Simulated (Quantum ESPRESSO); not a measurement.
## Converging the k-point mesh: Li2ZrN2 (P3m1, 5 atoms in the cell)

```yaml
crystal:
  lattice:
    - [3.28815, 0.00000, 0.00000]
    - [-1.64407, 2.84762, 0.00000]
    - [0.00000, 0.00000, 5.45011]
  atoms:
    - { symbol: Li, position: [0.66667, 0.33333, 0.39274] }
    - { symbol: Li, position: [0.33333, 0.66667, 0.61643] }
    - { symbol: Zr, position: [0.00000, 0.00000, 0.00000] }
    - { symbol: N, position: [0.66667, 0.33333, 0.77690] }
    - { symbol: N, position: [0.33333, 0.66667, 0.22310] }
```

Computed with PBEsol, PseudoDojo standard norm-conserving (PBESOL) pseudopotentials (plane waves; Quantum ESPRESSO 7.5).

Base settings: ecutwfc = 85 Ry; occupations = smearing; smearing = fd; degauss = 0.00147 Ry; potentials = {Li: Li.upf, Zr: Zr.upf, N: N.upf}; K_POINTS = automatic 6 6 2 0 0 0; conv_thr = 1e-10 Ry.

Only quantities that move along the ladder and can be compared are tabulated.

The count of work is k-points × plane waves × bands × iterations; it is no time. 

The starting cell comes from a database of computed structures (which also holds hypothetical and non-ambient phases and stackings), without a prior relaxation at this level. Its lattice was rescaled by up to half a per cent. One atom was moved a little off its site on purpose. In the base run, with a pressure of about -4 GPa the cell is away from its equilibrium volume at this level.

```csv
K_POINTS,free energy less the last step's (meV/atom),pressure (GPa),largest difference of a force vector from the last step's (eV/Å),count of work / last
automatic 2 2 1 0 0 0,145.12,-3.11,0.509,0.0033
automatic 2 2 2 0 0 0,188.52,-2.23,0.408,0.0066
automatic 3 3 2 0 0 0,37.34,-3.88,0.116,0.011
automatic 4 4 2 0 0 0,10.44,-4.23,0.044,0.013
automatic 6 6 2 0 0 0,1.48,-4.28,0.009,0.021
automatic 5 5 3 0 0 0,3.74,-4.24,0.014,0.020
automatic 6 6 3 0 0 0,1.30,-4.27,0.007,0.026
automatic 7 7 4 0 0 0,0.48,-4.28,0.003,0.049
automatic 8 8 4 0 0 0,0.18,-4.28,0.002,0.062
automatic 9 9 5 0 0 0,0.07,-4.28,0.001,0.088
automatic 11 11 6 0 0 0,0.01,-4.28,0.000,0.13
automatic 13 13 7 0 0 0,0.00,-4.28,0.000,0.19
automatic 17 17 9 0 0 0,0.00,-4.28,0.000,0.40
automatic 18 18 10 0 0 0,0.00,-4.28,0.000,0.58
automatic 22 22 12 0 0 0,0.00,-4.28,0.000,1.0
```

Coarsest K_POINTS that holds the pressure within 1 GPa of the last step, with all finer ones: automatic 3 3 2 0 0 0, at 0.011 of the last step's count of work; the step before is off by 2.1 GPa.

Coarsest K_POINTS that holds the free energy within 5 meV/atom of the last step, with all finer ones: automatic 6 6 2 0 0 0, at 0.021 of the last step's count of work; the step before is off by 10 meV/atom.

Coarsest K_POINTS that holds the forces within 0.02 eV/Å of the last step, with all finer ones: automatic 6 6 2 0 0 0, at 0.021 of the last step's count of work; the step before is off by 0.044 eV/Å.
